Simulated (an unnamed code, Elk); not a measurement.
# How far do independent atoms describe Zn5Co?

The structure of Zn5Co used here is made up (a known structure type with other elements) and was relaxed beforehand with PBEsol. The aim is the Fourier transform of its all-electron density, F(hkl), set beside the sum over free spherical atoms that refinements use.

Main program and level: Elk 11.2.3 (patched build); DFT, PBE, all-electron APW+lo, Dirac cores, scalar-relativistic bands, static density, no spin.

The structure was built from a prototype and need not be the compound's stable phase.

## 1. Starting point

The structure is monoclinic, space group Cm (No. 8). The conventional cell has a = 9.649 Å, b = 2.670 Å, c = 6.229 Å, α = 90.00°, β = 105.10°, γ = 90.00°. Zn has 10 Zn at 2.53 to 2.77 Å and 2 Co at 2.62 Å nearest. Nearest to Zn lie 1 Co at 2.56 Å and 11 Zn at 2.58 to 2.70 Å. Zn has 2 Co at 2.51 Å and 9 Zn at 2.58 to 2.77 Å nearest. Nearest to Zn lie 9 Zn at 2.53 to 2.67 Å and 3 Co at 2.54 to 2.70 Å. Nearest to Zn lie 2 Co at 2.52 Å and 9 Zn at 2.53 to 2.72 Å. Nearest to Co lie 10 Zn at 2.51 to 2.70 Å and 2 Co at 2.67 Å. Farther neighbours are not listed.

## 2. Ground state and structure factors

An all-electron density is needed, since X-rays see the cores too. Task 0 finds the density and task 195 Fourier-transforms it; tshift is off so that phases refer to the origin typed.

Input file elk.in:

```
tasks
  0
  195

xctype
  20

spinpol
  .false.

rgkmax
  7.0

gmaxvr
  14.0

lmaxo
  7

lmaxapw
  8

swidth
  0.002

tshift
  .false.

ramdisk
  .false.

hmaxvr
  5.5

maxscl
  120

epspot
  1e-06

sppath
  './'

avec
  9.11665838567 -2.52247731418 0.08015279988
  9.11665838567 2.52247731418 0.08015279988
  -3.16635420417 -0.00000000000 11.33746247362

atoms
  2
  'Zn.in'
  5
  0.7255425428 0.7255425428 0.9499674948   0.000000 0.000000 0.000000
  0.3376031625 0.3376031625 0.6622665850   0.000000 0.000000 0.000000
  0.0503213825 0.0503213825 0.5900272622   0.000000 0.000000 0.000000
  0.6765179376 0.6765179376 0.3293458168   0.000000 0.000000 0.000000
  0.9958308013 0.9958308013 0.0194297303   0.000000 0.000000 0.000000
  'Co.in'
  1
  0.3904841733 0.3904841733 0.2808631109   0.000000 0.000000 0.000000

ngridk
  9 9 4
```

The run is started by

```console
$ OMP_NUM_THREADS=4 elk
```

Numbers of over 12 decimals in the logs are rounded to 6 here.

The log of the run:

```text
┌─────────────────────────┐
│ Elk code version 11.2.3 │
└─────────────────────────┘

All units are atomic (Hartree, Bohr, etc.)

┌─────────────────────────────────────────────────┐
│ Ground-state run starting from atomic densities │
└─────────────────────────────────────────────────┘

Lattice vectors :
   9.116658386      -2.522477314      0.8015279988E-01
   9.116658386       2.522477314      0.8015279988E-01
  -3.166354204      -0.000000000       11.33746247

Reciprocal lattice vectors :
  0.3437550768      -1.245439408      0.9600475725E-01
  0.3437550768       1.245439408      0.9600475725E-01
 -0.4860511237E-02  0.5580981741E-18  0.5528393343

Unit cell volume      :    522.7257317
Brillouin zone volume :   0.4745322420

Muffin-tin inner radius fraction :   0.1000000000E-01

Nuclei treated as point charges

Species : 1 (Zn)
 parameters loaded from : Zn.in
 name : zinc
 nuclear charge    :   -30.00000000
 electronic charge :    30.00000000
 atomic mass :    119233.3130
 muffin-tin radius :    2.350662088
 number of radial points in muffin-tin :    993
 inner part over the whole radius :   0.9904212431E-02
 number on inner part of muffin-tin    :    701
 approximate nuclear radius :   0.7484757725E-04
 number of mesh points to nuclear radius :    338
 atomic positions (lattice), magnetic fields (Cartesian) :
  1 :   0.72554254  0.72554254  0.94996749    0.00000000  0.00000000  0.00000000
  2 :   0.33760316  0.33760316  0.66226659    0.00000000  0.00000000  0.00000000
  3 :   0.05032138  0.05032138  0.59002726    0.00000000  0.00000000  0.00000000
  4 :   0.67651794  0.67651794  0.32934582    0.00000000  0.00000000  0.00000000
  5 :   0.99583080  0.99583080  0.01942973    0.00000000  0.00000000  0.00000000

Species : 2 (Co)
 parameters loaded from : Co.in
 name : cobalt
 nuclear charge    :   -27.00000000
 electronic charge :    27.00000000
 atomic mass :    107428.6517
 muffin-tin radius :    2.350662088
 number of radial points in muffin-tin :    993
 inner part over the whole radius :   0.9901794751E-02
 number on inner part of muffin-tin    :    700
 approximate nuclear radius :   0.7243775530E-04
 number of mesh points to nuclear radius :    334
 atomic positions (lattice), magnetic fields (Cartesian) :
  1 :   0.39048417  0.39048417  0.28086311    0.00000000  0.00000000  0.00000000

Total number of atoms per unit cell :    6
Total muffin-tin volume :    326.4453363
 ratio of muffin-tin to unit cell volume :   0.6245059627

Spin treatment :
 spin-unpolarised

Number of Bravais lattice symmetries :    4
Number of crystal symmetries         :    2
Crystal has no inversion symmetry
Complex Hermitian eigensolver will be used

k-point grid :      9     9     4
k-point offset :    0.000000000       0.000000000       0.000000000
k-point set is reduced with full crystal symmetry group
Total number of k-points :      180

Muffin-tin radius times maximum |G+k| :    7.000000000
 using average radius
Maximum |G+k| for APW functions       :    2.977884416
Maximum (1/2)|G+k|²                   :    4.433897799
Maximum |G| for potential and density :    14.00000000
Constant for pseudocharge density :    8
 order of it for each species :   15  15
 order of it for pair densities of each species (exact exchange by exxq0 0: 16) :   10  10
Radial integration step length :    1

G-vector grid sizes :     45    45    54
Number of G-vectors :    24255

Maximum angular momentum used for
 APW functions            :    8
 outer part of muffin-tin :    7
 inner part of muffin-tin :    2

Total nuclear charge    :   -177.0000000
Total core charge       :    72.00000000
Total valence charge    :    105.0000000
Total excess charge     :    0.000000000
Total electronic charge :    177.0000000

Effective Wigner radius, rₛ :   0.8900286795

Number of empty states         :     24
Total number of valence states :     77
Total number of core states    :     72

Third-order local-orbitals added for an l without core states : T
[...]
xc potential                :     -552.93418171947
 exchange                    :     -409.45542458117
 correlation                 :     -8.582473
 electron entropic           :    -0.65622653885805E-03
 total energy                :     -10374.037082612

Density of states at Fermi energy :    50.27797994
 (states/Hartree/unit cell)

Estimated indirect band gap :   0.9784493004E-03
 from k-point 113 to k-point 22
Estimated direct band gap   :   0.5909323751E-02
 at k-point 165

Charges :
 core                        :    72.00000000
 valence                     :    105.0000000
 interstitial                :    5.792711975
 muffin-tins (core leakage)
  species : 1 (Zn)
[...]
species : 2 (Co)
[...]
total in muffin-tins        :    171.2072880
 total calculated charge     :    176.9983529
 total charge                :    177.0000000
 error                       :   0.1647072133E-02

RMS change in Kohn-Sham potential (target) :   0.6755444019     (  0.1000000000E-05)
Absolute change in total energy (target)   :   0.8862400324     (  0.1000000000E-03)

[... loops 3 to 18 left out ...]

┌──────────────────┐
│ Loop number : 19 │
└──────────────────┘

Energies :
 Fermi                       :     0.279738
 sum of occupied eigenvalues :     -5939.6992764921
 electron kinetic            :      10559.633761883
 core electron kinetic       :      9357.3604625055
 Coulomb                     :     -20515.477685384
 Coulomb potential           :     -15955.775101846
 nuclear-nuclear             :     -1698.3393432818
 electron-nuclear            :     -21736.310551187
 Hartree                     :      2919.1722090839
 Madelung                    :     -12537.590134462
 xc potential                :     -543.55793652902
 exchange                    :     -409.59049394626
 correlation                 :     -8.587450
 electron entropic           :    -0.10165820435308E-02
 total energy                :     -10374.022884196

Density of states at Fermi energy :    76.65739817
 (states/Hartree/unit cell)

Estimated indirect band gap :   0.4246291979E-03
 from k-point 66 to k-point 131
Estimated direct band gap   :   0.3494444685E-02
 at k-point 179

Charges :
 core                        :    72.00000000
 valence                     :    105.0000000
 interstitial                :    5.997602962
 muffin-tins (core leakage)
  species : 1 (Zn)
[...]
species : 2 (Co)
[...]
total in muffin-tins        :    171.0023970
 total calculated charge     :    176.9983752
 total charge                :    177.0000000
 error                       :   0.1624846989E-02

RMS change in Kohn-Sham potential (target) :   0.8954800186E-06 (  0.1000000000E-05)
Absolute change in total energy (target)   :   0.1251215144E-04 (  0.1000000000E-03)

Convergence targets achieved

┌──────────────────┐
│ Loop number : 20 │
└──────────────────┘

Energies :
 Fermi                       :     0.279738
 sum of occupied eigenvalues :     -5939.6991791279
 electron kinetic            :      10559.633874989
 core electron kinetic       :      9357.3605053690
 Coulomb                     :     -20515.477696834
 Coulomb potential           :     -15955.775110111
 nuclear-nuclear             :     -1698.3393432818
 electron-nuclear            :     -21736.310566243
 Hartree                     :      2919.1722126905
 Madelung                    :     -12537.590141779
 xc potential                :     -543.55794400570
 exchange                    :     -409.59049434358
 correlation                 :     -8.587450
 electron entropic           :    -0.10165771785605E-02
 total energy                :     -10374.022782896

Density of states at Fermi energy :    76.65706347
 (states/Hartree/unit cell)

Estimated indirect band gap :   0.4245858069E-03
 from k-point 66 to k-point 131
Estimated direct band gap   :   0.3494463973E-02
 at k-point 179

Charges :
 core                        :    72.00000000
 valence                     :    105.0000000
 interstitial                :    5.997602167
 muffin-tins (core leakage)
  species : 1 (Zn)
[...]
atom 4                    :    28.99837425     (  0.1092889095E-03)
   atom 5                    :    28.96883671     (  0.1089370575E-03)
  species : 2 (Co)
   atom 1                    :    26.18059382     (  0.6309221987E-03)
 total in muffin-tins        :    171.0023978
 total calculated charge     :    176.9983752
 total charge                :    177.0000000
 error                       :   0.1624846908E-02

┌──────────────────────────────┐
│ Self-consistent loop stopped │
└──────────────────────────────┘

Warning : core states of species 1 leak from the muffin-tin :   0.1092889095E-03

Warning : core states of species 2 leak from the muffin-tin :   0.6309221987E-03

Wrote STATE.OUT
```

Elapsed: 7.9 min, on 4 threads of Arm Neoverse N1, shared host; peak memory 0.22 GiB; 30 min of CPU time.

SFACRHO.OUT:

```text

h k l indices transformed by vhmat matrix:
   1.000000000       0.000000000       0.000000000    
   0.000000000       1.000000000       0.000000000    
   0.000000000       0.000000000       1.000000000    

      h      k      l  multipl.   |H|            Re(F)            Im(F)           |F|

      0      0      0      1   0.0000000       177.00000     -0.41948663E-17   177.00000    
      0      0      1      1  0.55286070      -2.1688344       5.3126754       5.7383240    
      0      0     -1      1  0.55286070      -2.1688344      -5.3126754       5.7383240    
     -1     -1      0      1  0.71381921     -0.83465031       3.6977166       3.7907452    
      1      1      0      1  0.71381921     -0.83465031      -3.6977166       3.7907452    
     -1     -1      1      1  0.78075303       2.0996436      0.50177948       2.1587696    
      1      1     -1      1  0.78075303       2.0996436     -0.50177948       2.1587696    
      1      1      1      1   1.0103516      -7.5917410     -0.20816606E-01   7.5917696    
     -1     -1     -1      1   1.0103516      -7.5917410      0.20816606E-01   7.5917696    
      0      0      2      1   1.1057214       9.9609278       7.0221984       12.187344    
      0      0     -2      1   1.1057214       9.9609278      -7.0221984       12.187344    
      1      1     -2      1   1.1493140       3.0724685      -8.9036122       9.4188307    
     -1     -1      2      1   1.1493140       3.0724685       8.9036122       9.4188307    
     -1      0      0      2   1.2955708       3.6554336       4.6058486       5.8801392    
      1      0      0      2   1.2955708       3.6554336      -4.6058486       5.8801392    
      1      0     -1      2   1.3716231      -4.0617435      -9.6668564       10.485508    
     -1      0      1      2   1.3716231      -4.0617435       9.6668564       10.485508    
      2      2     -1      1   1.3901695      -2.3605490      -12.701538       12.919027
```

Elk indexes on the primitive cell of elk.in and gives |H| = 4π sin θ/λ in inverse bohr. Below, one row stands for each form hkl of the conventional cell (m members, Friedel mates merged), F is for one primitive cell and the density is static (no thermal factor). Free-atom factors are Waasmaier and Kirfel's, and R is Σm||F|−|F'||/Σm|F|.

| hkl | m | sin θ/λ (Å⁻¹) | abs F, DFT | neutral atoms | diff. | abs of complex diff. |
| --- | --- | --- | --- | --- | --- | --- |
| 001 | 2 | 0.083 | 5.738 | 5.431 | +0.307 | 0.313 |
| 200 | 2 | 0.107 | 3.791 | 3.455 | +0.336 | 0.371 |
| 2 0 -1 | 2 | 0.117 | 2.159 | 2.516 | -0.357 | 0.366 |
| 201 | 2 | 0.152 | 7.592 | 7.895 | -0.303 | 0.328 |
| 002 | 2 | 0.166 | 12.187 | 12.494 | -0.306 | 0.310 |
| 2 0 -2 | 2 | 0.173 | 9.419 | 9.654 | -0.235 | 0.272 |
| 110 | 4 | 0.195 | 5.880 | 6.105 | -0.225 | 0.231 |
| 1 1 -1 | 4 | 0.206 | 10.486 | 10.702 | -0.216 | 0.230 |
| 4 0 -1 | 2 | 0.209 | 12.919 | 13.126 | -0.207 | 0.214 |
| 400 | 2 | 0.215 | 11.626 | 11.774 | -0.148 | 0.172 |
| 111 | 4 | 0.217 | 64.382 | 64.825 | -0.444 | 0.458 |
| 202 | 2 | 0.220 | 76.215 | 76.815 | -0.600 | 0.607 |
| 4 0 -2 | 2 | 0.235 | 131.040 | 132.249 | -1.209 | 1.209 |
| 2 0 -3 | 2 | 0.244 | 19.731 | 19.941 | -0.210 | 0.217 |

## 3. The highest occupied states alone

An energy window below the Fermi level keeps the highest occupied states, to see at which angles they scatter; shallow core shells can lie inside it and anion s states outside. No new self-consistency is needed.

elk.in, as its differences from that of step 2:

```diff
@@ -1,3 +1,2 @@
 tasks
-  0
   195
@@ -40,2 +39,5 @@
 
+wsfac
+  -0.271500 0.579740
+
 sppath
```

The run is started by

```console
$ OMP_NUM_THREADS=4 elk
```

The log of the run:

```text
┌─────────────────────────────────┐
│ Elk code version 11.2.3 started │
└─────────────────────────────────┘

Info(readinput): the functional depends on the density's gradient
 muffin-tin radial points multiplied by    2.00000
 (not where nrmtscf is given)

┌────────────────────┐
│ Current task : 195 │
└────────────────────┘
Info(checkmt): changed muffin-tin radius of species 1 (Zn) from   2.4000 to   2.3507
Info(checkmt): changed muffin-tin radius of species 2 (Co) from   2.4000 to   2.3507

Info(sfacrho): density structure factors written to SFACRHO.OUT

 Energy window :  -0.2715000000      0.5797400000

┌──────────────────┐
│ Elk code stopped │
└──────────────────┘
```

Run time: 25 s. Hardware: 4 threads; peak memory 0.19 GiB.

States within 15 eV below the Fermi level hold 69.00 electrons; any levels below the window count with the cores. Their amplitudes can exceed the total, where window and core parts have opposite phase:

| hkl | sin θ/λ (Å⁻¹) | abs F, window | abs F, all |
| --- | --- | --- | --- |
| 001 | 0.083 | 0.611 | 5.738 |
| 200 | 0.107 | 0.684 | 3.791 |
| 2 0 -1 | 0.117 | 2.429 | 2.159 |
| 201 | 0.152 | 4.181 | 7.592 |
| 002 | 0.166 | 5.688 | 12.187 |
| 2 0 -2 | 0.173 | 4.623 | 9.419 |
| 110 | 0.195 | 3.498 | 5.880 |
| 1 1 -1 | 0.206 | 4.767 | 10.486 |
| 4 0 -1 | 0.209 | 5.558 | 12.919 |
| 400 | 0.215 | 4.830 | 11.626 |

## 4. Another functional

The difference from free atoms is small, so it is set against the change that LDA (Perdew-Wang) makes.

elk.in, as its differences from that of step 3:

```diff
@@ -1,2 +1,3 @@
 tasks
+  0
   195
@@ -4,3 +5,3 @@
 xctype
-  20
+  3
 
@@ -39,5 +40,2 @@
 
-wsfac
-  -0.271500 0.579740
-
 sppath
```

The run is started by

```console
$ OMP_NUM_THREADS=4 elk
```

The log of the run:

```text
┌─────────────────────────┐
│ Elk code version 11.2.3 │
└─────────────────────────┘

All units are atomic (Hartree, Bohr, etc.)

┌─────────────────────────────────────────────────┐
│ Ground-state run starting from atomic densities │
└─────────────────────────────────────────────────┘

Lattice vectors :
   9.116658386      -2.522477314      0.8015279988E-01
   9.116658386       2.522477314      0.8015279988E-01
  -3.166354204      -0.000000000       11.33746247

Reciprocal lattice vectors :
[...]
atom 5                    :    28.98175060     (  0.1105039443E-03)
  species : 2 (Co)
   atom 1                    :    26.18945607     (  0.6592948646E-03)
 total in muffin-tins        :    171.0757006
 total calculated charge     :    176.9983132
 total charge                :    177.0000000
 error                       :   0.1686826383E-02

┌──────────────────────────────┐
│ Self-consistent loop stopped │
└──────────────────────────────┘

Warning : core states of species 1 leak from the muffin-tin :   0.1108255862E-03

Warning : core states of species 2 leak from the muffin-tin :   0.6592948646E-03

Wrote STATE.OUT
[key lines of the parts left out:]
total energy                :     -10358.352744812
```

Elapsed: 5.2 min, on 4 threads; peak memory 0.19 GiB.

Against the first run R = 0.07 %; the largest change is -0.106 at 020.

## 5. Basis size

A smaller basis shows how fast F responds to it; the change is likely larger than the basis error of the first run, but doesn't show convergence.

elk.in, as its differences from that of step 4:

```diff
@@ -5,3 +5,3 @@
 xctype
-  3
+  20
 
@@ -11,3 +11,3 @@
 rgkmax
-  7.0
+  5.5
```

The run is started by

```console
$ OMP_NUM_THREADS=4 elk
```

The log of the run:

```text
┌─────────────────────────┐
│ Elk code version 11.2.3 │
└─────────────────────────┘

All units are atomic (Hartree, Bohr, etc.)

┌─────────────────────────────────────────────────┐
│ Ground-state run starting from atomic densities │
└─────────────────────────────────────────────────┘

Lattice vectors :
   9.116658386      -2.522477314      0.8015279988E-01
   9.116658386       2.522477314      0.8015279988E-01
  -3.166354204      -0.000000000       11.33746247

Reciprocal lattice vectors :
[...]
atom 5                    :    28.94141823     (  0.1094589301E-03)
  species : 2 (Co)
   atom 1                    :    26.12920381     (  0.6296292634E-03)
 total in muffin-tins        :    170.8138980
 total calculated charge     :    176.9988554
 total charge                :    177.0000000
 error                       :   0.1144567903E-02

┌──────────────────────────────┐
│ Self-consistent loop stopped │
└──────────────────────────────┘

Warning : core states of species 1 leak from the muffin-tin :   0.1098269314E-03

Warning : core states of species 2 leak from the muffin-tin :   0.6296292634E-03

Wrote STATE.OUT
[key lines of the parts left out:]
total energy                :     -10373.793359200
```

The job ended after 6.4 min (4 threads; peak memory 0.22 GiB; 24 min of CPU time).

Against the first run R = 0.06 %; the largest change is +0.140 at 020.

## 6. Settings against the effect

| run | R against the first run (%) | R against neutral atoms, low angle (%) | wall time |
| --- | --- | --- | --- |
| PBE, rgkmax 7 | 0.00 | 1.07 | 7.9 min |
| LDA (Perdew-Wang) | 0.07 | 1.09 | 5.2 min |
| rgkmax 5.5 | 0.06 | 1.07 | 6.4 min |

## 7. Outcome

```json
{"R against neutral atoms, sin θ/λ < 0.3 Å⁻¹": "1.07 %", "R against neutral atoms, 0.3 to 0.57 Å⁻¹": "0.24 %"}
```

**Reading.** Independent neutral atoms miss the calculated amplitudes by R = 1.07 % below 0.3 Å⁻¹ and 0.24 % from there to 0.57 Å⁻¹; by shells, 8.56 % below 0.15 Å⁻¹ (3 forms), 0.99 % 0.15 to 0.3 (21 forms), 0.37 % 0.3 to 0.45 (56 forms), 0.10 % above 0.45 (69 forms). Bonding, aspherical density and the tables' own atoms all enter these figures, and the runs don't part them. The largest change of an amplitude is -1.21 electrons, at 4 0 -2. R counts amplitudes alone; phases shift too. The window's part falls from 69.0 electrons at the origin to at most 15.17 between 0.45 and 0.57 Å⁻¹, where compact states inside the window still scatter. Below 0.3 Å⁻¹ the changes that finished (LDA (Perdew-Wang) and rgkmax 5.5) move F by R = 0.03 % at most, against the 1.07 % that separates it from free atoms. The k-mesh has no finished test. These runs have no spin, though d or f shells may be open. Part of the difference isn't bonding: the tables are fits to free atoms and ions calculated by other methods than this functional. Thermal motion, anomalous dispersion and extinction are left out.

[Logs are printed without paths, hosts, clocks, repeated set-up lines and the standing remarks that a program may print on its own settings, such as how far it seeks lower states.]

[Hosts, paths, dates, database ids (printed as entryN), source tags and the programs' standing remarks are cut or masked in the printed files.]
